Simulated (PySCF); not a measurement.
Gas-phase reaction: 2 NaI ⇌ Na₂ + I₂

Computed with PySCF (xtb for GFN2) and rigid-rotor harmonic-oscillator thermochemistry at 1 bar. Table values come from the NASA 1993 polynomials. After a fit of one offset per element over all species, the range-separated, M06-2X, PBE0/def2-QZVP and CCSD(T)/def2-TZVPP enthalpies, where run, lie to one side of the table for Na₂ (-22 kJ/mol), I₂ (+16 kJ/mol): a fault of the table's entry, another state or a shared error of the levels is possible; this was not checked at source. † marks an energy on the PBE0/def2-TZVP geometry and frequencies; other levels use their own. MP2 and CCSD(T) freeze the core. All species are closed-shell singlets. For Na the outer core is correlated in a valence basis, which is rough. I: scalar-relativistic def2 core potential, no spin-orbit coupling. MP2 isn't extrapolated to the basis-set limit. CCSD(T) isn't extrapolated to the basis-set limit. The table's entry may be an old estimate for NaI, Na₂ (not checked at source).

```tsv
level	ΔH°(298 K), kJ
table	382.7
BLYP/def2-TZVP†	334.7
CCSD(T)/def2-TZVPP†	375.6
GFN2-xTB	?
HF/def2-TZVP†	409.7
MP2/def2-SVP†	414.4
MP2/def2-TZVPP†	?
PBE/def2-SVP	339.5
PBE0/def2-QZVP†	?
PBE0/def2-TZVP	361.1
r2SCAN/def2-TZVP†	?
ωB97M-V/def2-TZVP†	384.1
```

Fill in the missing entries.


- GFN2-xTB, ΔH°(298 K), kJ: 332.4
- MP2/def2-TZVPP†, ΔH°(298 K), kJ: 400.2
- PBE0/def2-QZVP†, ΔH°(298 K), kJ: 358.7
- r2SCAN/def2-TZVP†, ΔH°(298 K), kJ: 393.5
